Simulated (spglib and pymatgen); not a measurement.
```cif
data_Fe12Ge12Ti12
_chemical_formula_sum 'Ti12 Fe12 Ge12'
_space_group_name_H-M_alt 'Ima2'
_space_group_IT_number 46
_space_group_name_Hall 'I 2 -2a'
_cell_length_a 7.09806
_cell_length_b 10.98632
_cell_length_c 6.40638
_cell_angle_alpha 90.000
_cell_angle_beta 90.000
_cell_angle_gamma 90.000
loop_
_atom_site_label
_atom_site_type_symbol
_atom_site_symmetry_multiplicity
_atom_site_Wyckoff_symbol
_atom_site_fract_x
_atom_site_fract_y
_atom_site_fract_z
_atom_site_occupancy
Ti1 Ti 4 b 0.25000 0.22642 0.01487 1
Ti2 Ti 4 b 0.25000 0.49881 0.16386 1
Ti3 Ti 4 b 0.75000 0.19648 0.05001 1
Fe1 Fe 4 a 0.00000 0.00000 0.00116 1
Fe2 Fe 8 c 0.53769 0.12320 0.37218 1
Ge1 Ge 4 b 0.25000 0.03199 0.25425 1
Ge2 Ge 8 c 0.00606 0.66731 0.24584 1
```

Task: Which lines does a powder of this crystal give with Cu Kα1 radiation (λ = 1.54056 Å)?

Result: Simulated powder pattern, Cu Kα1, λ = 1.54056 Å (kinematic, ideal powder, no thermal factors, no anomalous dispersion; the 30 strongest lines at most, above 1 %, up to 2θ = 90°):

| 2θ (°) | d (Å) | I/Imax (%) | hkl |
|---|---|---|---|
| 25.07 | 3.549 | 9.8 | (200) |
| 27.83 | 3.203 | 10 | (002) |
| 28.04 | 3.179 | 17 | (031) |
| 29.88 | 2.987 | 9.3 | (211) |
| 37.80 | 2.378 | 26 | (202) |
| 37.96 | 2.368 | 67 | (231) |
| 39.44 | 2.283 | 6.0 | (132) |
| 41.34 | 2.182 | 100 | (222) |
| 41.54 | 2.172 | 39 | (240) |
| 43.06 | 2.099 | 8.1 | (150) |
| 43.12 | 2.096 | 21 | (013) |
| 43.36 | 2.085 | 19 | (042) |
| 43.51 | 2.078 | 21 | (051) |
| 43.96 | 2.058 | 7.9 | (321) |
| 49.36 | 1.845 | 30 | (033) |
| 49.75 | 1.831 | 11 | (060) |
| 50.53 | 1.805 | 23 | (213) |
| 50.74 | 1.798 | 18 | (242) |
| 50.87 | 1.793 | 16 | (251) |
| 51.45 | 1.775 | 34 | (400) |
| 59.62 | 1.549 | 6.1 | (431) |
| 69.32 | 1.354 | 6.4 | (413) |
| 69.61 | 1.350 | 6.1 | (451) |
| 74.07 | 1.279 | 15 | (433) |
| 74.38 | 1.274 | 6.4 | (460) |
| 80.03 | 1.198 | 12 | (215) |
| 80.57 | 1.191 | 6.1 | (273) |
| 80.74 | 1.189 | 6.1 | (282) |
| 84.88 | 1.141 | 6.9 | (264) |
| 85.38 | 1.136 | 8.5 | (291) |

Coordinates from mp-1208403 of the Materials Project (computed, not measured). Analysis: spglib and pymatgen, 0.01 Å.
